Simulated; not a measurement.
Several settings converged on a (100) slab of BaHfO3 (cut from a parent of space group no. 221; 10 atoms in the cell)

```yaml
crystal:
  lattice:
    - [4.19085, 0.00000, 0.00000]
    - [0.00000, 4.19085, 0.00000]
    - [0.00000, 0.00000, 20.28632]
  atoms:
    - { symbol: Ba, position: [0.00000, 0.00000, 0.44836] }
    - { symbol: Hf, position: [0.50000, 0.50000, 0.34506] }
    - { symbol: O, position: [0.00000, 0.50000, 0.34506] }
    - { symbol: O, position: [0.50000, 0.50000, 0.44836] }
    - { symbol: O, position: [0.50000, 0.00000, 0.34506] }
    - { symbol: Ba, position: [0.00000, 0.00000, 0.65494] }
    - { symbol: Hf, position: [0.50000, 0.50000, 0.55165] }
    - { symbol: O, position: [0.00000, 0.50000, 0.55165] }
    - { symbol: O, position: [0.50000, 0.50000, 0.65494] }
    - { symbol: O, position: [0.50000, 0.00000, 0.55165] }
```

Base method: PBE (plane waves, PAW).

Base settings: basis.ecutwfc = 420 eV; kpoints.mp_grid.grid = 5 5 1; hamiltonian.xc = pbe; hamiltonian.pseudopotentials = {kind: paw} (the program's default PAW files); scf.occupations.method = fermi_dirac; scf.occupations.width = 0.05 eV.

The count of work is k-points × plane waves × bands × iterations; it is no time. Core times come from one kind of shared machine, to one figure; runs under 30 s give none.

**The vacuum**

The mesh stays at the base's, so the ladder's end is converged at best in this setting alone.

Only quantities that move along the ladder and can be compared are tabulated.

| vacuum between outermost atoms (Å) | free energy less the last step's (meV/atom) | largest difference of a force vector from the last step's (eV/Å) | gap on the mesh (eV) | count of work / last |
|---|---|---|---|---|
| 3.0 | -91.83 | 0.982 | 3.398 | 0.23 |
| 4.0 | -22.53 | 0.652 | 2.861 | 0.28 |
| 5.0 | -7.28 | 0.567 | 2.387 | 0.35 |
| 6.0 | -3.86 | 0.437 | 2.219 | 0.38 |
| 7.0 | -2.86 | 0.342 | 2.186 | 0.41 |
| 8.0 | -2.33 | 0.276 | 2.204 | 0.39 |
| 10.0 | -1.70 | 0.192 | 2.210 | 0.45 |
| 12.0 | -1.25 | 0.140 | 2.144 | 0.50 |
| 14.0 | -0.90 | 0.105 | 2.072 | 0.56 |
| 17.0 | -0.63 | 0.069 | 1.991 | 0.64 |
| 20.0 | -0.39 | 0.045 | 1.933 | 0.72 |
| 25.0 | -0.16 | 0.018 | 1.868 | 0.86 |
| 30.0 | 0.00 | 0.000 | 1.825 | 1.0 |

Smallest vacuum between outermost atoms (Å) that holds the forces within 0.02 eV/Å: not settled: the last two steps still differ by 0.018 eV/Å, over half the tolerance, so the ladder does not show it.

Smallest vacuum between outermost atoms (Å) that holds the gap on the mesh within 0.05 eV: not settled: the last two steps still differ by 0.043 eV, over half the tolerance, so the ladder does not show it.

Smallest vacuum between outermost atoms (Å) that holds the free energy within 5 meV/atom of the last step, with all finer ones: 6.0, at 0.38 of the last step's count of work; the step before is off by 7.3 meV/atom.

**The k-point mesh**

Only quantities that move along the ladder and can be compared are tabulated.

| kpoints.mp_grid.grid | free energy less the last step's (meV/atom) | largest difference of a force vector from the last step's (eV/Å) | gap on the mesh (eV) | count of work / last | core time / last (rough) |
|---|---|---|---|---|---|
| 2 2 1 | 80.72 | 0.165 | 1.820 | 0.083 | – |
| 3 3 1 | 9.33 | 0.032 | 2.238 | 0.083 | – |
| 4 4 1 | 1.38 | 0.007 | 1.941 | 0.17 | – |
| 5 5 1 | 0.25 | 0.002 | 2.072 | 0.17 | – |
| 6 6 1 | 0.08 | 0.000 | 1.945 | 0.28 | – |
| 7 7 1 | 0.03 | 0.000 | 2.013 | 0.28 | – |
| 8 8 1 | 0.00 | 0.000 | 1.945 | 0.42 | 0.4 |
| 9 9 1 | 0.00 | 0.000 | 1.987 | 0.42 | 0.4 |
| 11 11 1 | -0.01 | 0.000 | 1.973 | 0.58 | 0.6 |
| 13 13 1 | -0.01 | 0.000 | 1.965 | 0.78 | 0.8 |
| 15 15 1 | 0.00 | 0.000 | 1.961 | 1.0 | 1 |

Coarsest kpoints.mp_grid.grid that holds the free energy within 1 meV/atom of the last step, with all finer ones: 5 5 1, at 0.17 of the last step's count of work; the step before is off by 1.4 meV/atom.

Coarsest kpoints.mp_grid.grid that holds the forces within 0.02 eV/Å of the last step, with all finer ones: 4 4 1, at 0.17 of the last step's count of work; the step before is off by 0.032 eV/Å.

The gap on the mesh jumps up and down from mesh to mesh; it is no smooth measure of convergence.

**The depth of the slab**

On a (100) slab of BaHfO3 (cut from a parent of space group no. 221; 5 atoms in the cell), and deeper slabs.

Surface energy = (E_slab − N e_bulk)/2A, with e_bulk from the bulk crystal on its finest mesh (120 k-points); errors per atom of slab and bulk, whose meshes differ, grow with N.

The mesh stays at the base's, so the ladder's end is converged at best in this setting alone.

Only quantities that move along the ladder and can be compared are tabulated.

| atoms | unrelaxed surface energy (J/m²) | gap on the mesh (eV) | count of work / last | core time / last (rough) |
|---|---|---|---|---|
| 5 | 1.028 | 1.942 | 0.050 | – |
| 10 | 1.113 | 2.072 | 0.14 | – |
| 15 | 1.119 | 2.198 | 0.26 | 0.2 |
| 20 | 1.120 | 2.293 | 0.40 | 0.3 |
| 25 | 1.121 | 2.374 | 0.57 | 0.6 |
| 30 | 1.121 | 2.447 | 0.77 | 0.7 |
| 35 | 1.122 | 2.511 | 1.0 | 1 |

Smallest size that holds the unrelaxed surface energy within 0.05 J/m² of the last step, with all finer ones: 10, at 0.14 of the last step's count of work; the step before is off by 0.094 J/m².

Smallest size that holds the gap on the mesh within 0.1 eV: not settled: the last two steps still differ by 0.064 eV, over half the tolerance, so the ladder does not show it.

On the base run: the starting cell has typed, rounded lattice constants, without a prior relaxation at this level. The slab is cut from that crystal, and its faces are unrelaxed. Its lattice was rescaled by up to half a per cent. Spin-orbit coupling is off. Spin polarisation is off, though cut faces can carry moments; a gap of a slab can lie between surface states. The two faces of this cut differ, and no dipole correction was used. In the base run, forces exceed 1 eV/Å. Another mesh or the band path of this cell gives a smaller gap, so this value is not converged in the mesh.

Keys are those of the program.
